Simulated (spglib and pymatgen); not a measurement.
Consider the following.

```cif
data_As2CuTbZn
_chemical_formula_sum 'Tb1 Zn1 Cu1 As2'
_space_group_name_H-M_alt 'P 1'
_space_group_IT_number 1
_cell_length_a 4.12559
_cell_length_b 4.12559
_cell_length_c 6.72384
_cell_angle_alpha 90.000
_cell_angle_beta 90.000
_cell_angle_gamma 120.000
loop_
_space_group_symop_operation_xyz
  'x, y, z'
loop_
_atom_site_label
_atom_site_type_symbol
_atom_site_fract_x
_atom_site_fract_y
_atom_site_fract_z
_atom_site_occupancy
Tb1 Tb 0.00000 0.00000 0.98376 1
Zn1 Zn 0.66667 0.33333 0.37598 1
Cu1 Cu 0.33333 0.66667 0.63966 1
As1 As 0.33333 0.66667 0.25244 1
As2 As 0.66667 0.33333 0.74817 1
```

Q: What is the symmetry of this crystal? Give space group, standard cell and sites.

A: Trigonal, point group 3m, Pearson symbol hP5; the primitive cell holds 5 atoms. Sites, in one of the equivalent choices of origin:

Space group P3m1 (No. 156); a = 4.1256 Å, b = 4.1256 Å, c = 6.7238 Å, α = 90.00°, β = 90.00°, γ = 120.00°

| atom | site | symmetry | x | y | z |
|---|---|---|---|---|---|
| Tb | 1a | 3m. | 0.0000 | 0.0000 | 0.9838 |
| Zn | 1c | 3m. | 0.6667 | 0.3333 | 0.3760 |
| Cu | 1b | 3m. | 0.3333 | 0.6667 | 0.6397 |
| As | 1b | 3m. | 0.3333 | 0.6667 | 0.2524 |
| As | 1c | 3m. | 0.6667 | 0.3333 | 0.7482 |

Structure: Materials Project mp-1217421, relaxed with DFT. Worked out with spglib and pymatgen to 0.01 Å.
